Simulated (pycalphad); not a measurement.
Source of the numbers: pycalphad with the COST 507 light-alloy database (1999); pressure 1 atm. These are 1990s assessments: newer ones move some temperatures and phases. Not assessed as a whole: an extrapolation from subsystems, which can miss ternary compounds. Diffusion is slow at the low end, where real alloys seldom reach equilibrium.

Task: How does the equilibrium phase assembly of Al-0.6256Zn-6.981Cu (wt.%) change on cooling from 1100 K to 350 K?

Result: 
```
T (K)                  phases above                  phases below
-----  ----------------------------  ----------------------------
913.7                        LIQUID               FCC_A1 + LIQUID
818.3               FCC_A1 + LIQUID  ALCU_THETA + FCC_A1 + LIQUID
818.0  ALCU_THETA + FCC_A1 + LIQUID           ALCU_THETA + FCC_A1
```
Changes were sought between steps of 25 K, so a narrower field can be missed.

Database names, with the compositions (at.%) that they take in these runs: ALCU_THETA: Al 67 Cu 32. FCC_A1 is fcc.
